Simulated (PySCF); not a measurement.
Gas-phase reaction: AlH + NH3 + Cl2 = AlCl2NH2 + 2 H

Computed with PySCF (xtb for GFN2) and rigid-rotor harmonic-oscillator thermochemistry at 1 bar. † marks an energy on the PBE0/def2-TZVP geometry and frequencies; other levels use their own. CCSD(T) freezes the core. Open shells (unrestricted): H (multiplicity 2); the rest are closed-shell singlets. GFN2 has no spin-polarisation term. AlCl2NH2: computed as isolated molecules; such fragments, hydroxides, amides, oligomers or adducts are transient or little studied in the gas. CCSD(T) isn't extrapolated to the basis-set limit; its ΔH°(298 K) is -285.2 kJ in def2-SVP and -259.8 kJ in def2-TZVPP. The harmonic model lacks anharmonicity and excited electronic states, which grow with temperature; levels with a mode under 35 cm⁻¹ are left out.

ΔH° and ΔS° at 298 K: CCSD(T)/def2-TZVPP† -260 kJ, -51 J/K; GFN2-xTB -194 kJ, -46 J/K; M06-2X/def2-TZVP† -277 kJ, -51 J/K; PBE0/def2-QZVP† -265 kJ, -51 J/K; PBE0/def2-TZVP -269 kJ, -51 J/K; ωB97X-V/def2-TZVP† -275 kJ, -51 J/K.

Task: With the heat capacities included, give log10 K (1 bar) at 500, 800, 1200, 1400, 1800 K from CCSD(T)/def2-TZVPP†, GFN2-xTB, M06-2X/def2-TZVP†, PBE0/def2-QZVP†, PBE0/def2-TZVP, ωB97X-V/def2-TZVP†.

Result: 
```json
[
 {"T (K)": "500", "CCSD(T)/def2-TZVPP†": "24.7", "GFN2-xTB": "18.0", "M06-2X/def2-TZVP†": "26.5", "PBE0/def2-QZVP†": "25.2", "PBE0/def2-TZVP": "25.6", "ωB97X-V/def2-TZVP†": "26.3"},
 {"T (K)": "800", "CCSD(T)/def2-TZVPP†": "14.9", "GFN2-xTB": "10.9", "M06-2X/def2-TZVP†": "16.1", "PBE0/def2-QZVP†": "15.3", "PBE0/def2-TZVP": "15.5", "ωB97X-V/def2-TZVP†": "15.9"},
 {"T (K)": "1200", "CCSD(T)/def2-TZVPP†": "9.7", "GFN2-xTB": "7.1", "M06-2X/def2-TZVP†": "10.5", "PBE0/def2-QZVP†": "10.0", "PBE0/def2-TZVP": "10.1", "ωB97X-V/def2-TZVP†": "10.4"},
 {"T (K)": "1400", "CCSD(T)/def2-TZVPP†": "8.3", "GFN2-xTB": "6.1", "M06-2X/def2-TZVP†": "9.0", "PBE0/def2-QZVP†": "8.5", "PBE0/def2-TZVP": "8.6", "ωB97X-V/def2-TZVP†": "8.9"},
 {"T (K)": "1800", "CCSD(T)/def2-TZVPP†": "6.5", "GFN2-xTB": "4.8", "M06-2X/def2-TZVP†": "7.0", "PBE0/def2-QZVP†": "6.6", "PBE0/def2-TZVP": "6.7", "ωB97X-V/def2-TZVP†": "6.9"}
]
```
